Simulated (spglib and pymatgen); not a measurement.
```cif
data_B16Cr4Pr4
_chemical_formula_sum 'Pr4 Cr4 B16'
_space_group_name_H-M_alt 'Pbam'
_space_group_IT_number 55
_space_group_name_Hall '-P 2 2ab'
_cell_length_a 6.05648
_cell_length_b 11.71592
_cell_length_c 3.57076
_cell_angle_alpha 90.000
_cell_angle_beta 90.000
_cell_angle_gamma 90.000
loop_
_atom_site_label
_atom_site_type_symbol
_atom_site_symmetry_multiplicity
_atom_site_Wyckoff_symbol
_atom_site_fract_x
_atom_site_fract_y
_atom_site_fract_z
_atom_site_occupancy
Pr1 Pr 4 g 0.12363 0.15154 0.00000 1
Cr1 Cr 4 g 0.11910 0.42270 0.00000 1
B1 B 4 h 0.27552 0.31930 0.50000 1
B2 B 4 h 0.35812 0.46714 0.50000 1
B3 B 4 h 0.38920 0.04545 0.50000 1
B4 B 4 h 0.47777 0.18790 0.50000 1
```

Question: How many optical modes are there at Γ, of which symmetry, and which show in IR and Raman spectra?

Answer: Point group mmm, 24 atoms in the primitive cell, 72 modes. Γ = 12Ag + 12B1g + 6B2g + 6B3g + 6Au + 6B1u + 12B2u + 12B3u. Acoustic: B1u + B2u + B3u. IR active: 5B1u + 11B2u + 11B3u. Raman active: 12Ag + 12B1g + 6B2g + 6B3g. Silent: 6Au. (Labels as in phonopy's character tables, standard setting.)

Structure: Materials Project mp-1191933, relaxed with DFT. (spglib and pymatgen; tolerance 0.01 Å.)
